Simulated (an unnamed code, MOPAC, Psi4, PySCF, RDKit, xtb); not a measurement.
Dimer: CH5NSe (SMILES C[Se]N) (first 8 atoms) with CH4 (SMILES C); geometry from B3LYP-D3(BJ)/def2-TZVP, rigid monomers moved along the line of their centres of mass till N3···H13 is 3.21 Å.
(charge 0, multiplicity 1):
```xyz
13

C     -1.5147    -0.5755    -0.8686
Se    -1.0160    -0.3729     1.0252
N      0.7173    -1.0390     1.0469
H     -1.4872    -1.6245    -1.1563
H     -2.5343    -0.2007    -0.9625
H     -0.8530     0.0149    -1.4988
H      0.7408    -2.0110     0.7644
H      1.3270    -0.4958     0.4482
C      0.1496     0.0106     4.9986
H     -0.1087     1.0442     4.7704
H      0.7030    -0.0265     5.9367
H     -0.7637    -0.5760     5.0927
H      0.7581    -0.3959     4.1923
```

```json
[
 {"level": "UFF", "interaction energy (kcal/mol)": "-0.73", "cost": "-"},
 {"level": "AM1", "interaction energy (kcal/mol)": "0.07", "cost": "-"},
 {"level": "PM3", "interaction energy (kcal/mol)": "-0.24", "cost": "-"},
 {"level": "GFN2-xTB", "interaction energy (kcal/mol)": "-1.04", "cost": "-"},
 {"level": "HF/3-21G (no counterpoise)", "interaction energy (kcal/mol)": "-0.85", "cost": "-"},
 {"level": "HF/6-31G* (no counterpoise)", "interaction energy (kcal/mol)": "-0.27", "cost": "-"},
 {"level": "HF/aug-cc-pVDZ", "interaction energy (kcal/mol)": "0.09", "cost": "-"},
 {"level": "PBE-D3(BJ)/def2-TZVPPD", "interaction energy (kcal/mol)": "-1.10", "cost": "×1"},
 {"level": "PBE-D4/def2-TZVPPD", "interaction energy (kcal/mol)": "-1.14", "cost": "×1"},
 {"level": "BP86/6-31G* (no counterpoise)", "interaction energy (kcal/mol)": "-0.09", "cost": "-"},
 {"level": "B3LYP/3-21G (no counterpoise)", "interaction energy (kcal/mol)": "-1.11", "cost": "-"},
 {"level": "B3LYP/6-31G* (no counterpoise)", "interaction energy (kcal/mol)": "-0.45", "cost": "-"},
 {"level": "B3LYP/def2-TZVPPD", "interaction energy (kcal/mol)": "0.09", "cost": "×2"},
 {"level": "B3LYP-D3(BJ)/def2-TZVPPD", "interaction energy (kcal/mol)": "-0.93", "cost": "×2"},
 {"level": "B3LYP-D4/def2-TZVPPD", "interaction energy (kcal/mol)": "-0.94", "cost": "×2"},
 {"level": "PBE0/def2-TZVPPD", "interaction energy (kcal/mol)": "-0.36", "cost": "×2"},
 {"level": "wB97X-V/def2-TZVPPD", "interaction energy (kcal/mol)": "-0.89", "cost": "×4"},
 {"level": "MP2/6-31G*", "interaction energy (kcal/mol)": "-0.36", "cost": "-"},
 {"level": "CCSD(T)/aug-cc-pVDZ", "interaction energy (kcal/mol)": "-0.79", "cost": "×30"},
 {"level": "SAPT0/aug-cc-pVDZ", "interaction energy (kcal/mol)": "-0.90", "cost": "-"}
]
```

The rows run from -1.14 (PBE-D4/def2-TZVPPD) to 0.09 kcal/mol (B3LYP/def2-TZVPPD). The dispersion term adds -1.02 in B3LYP-D3(BJ), -1.03 in B3LYP-D4. The 3 functionals in def2-TZVPPD without D3 or D4 span 0.98, from wB97X-V to B3LYP.

Interaction energies are E(AB) − E(A) − E(B) at the monomers' geometry in the complex; basis-set methods are counterpoise corrected. Rows marked so take none. RDKit's UFF carries no charges.

Frozen-core correlation. Filled d and f shells under p-block atoms count as core. Rows in 3-21G, 6-31G* carry no dispersion term and start afresh at each structure (6-31G* with six Cartesian d functions); the Pople sets are all-electron and without relativity. MP2/6-31G* freezes PySCF's default core, which leaves 3d correlated. The state that AM1, PM3 reach isn't checked.

Run with the unnamed code (Gaussian orbitals); MOPAC for AM1, PM3 (differences of heats of formation); Psi4 for SAPT; PySCF for 3-21G rows, 6-31G* rows, the dispersion terms; RDKit for the force fields; xtb for the GFN methods.

Costs are rough ratios of core time to PBE/def2-TZVPPD (about 11 s over the structures, on one shared machine); a dash marks a level with no comparable run of its own.

The unnamed code is an electronic-structure program.
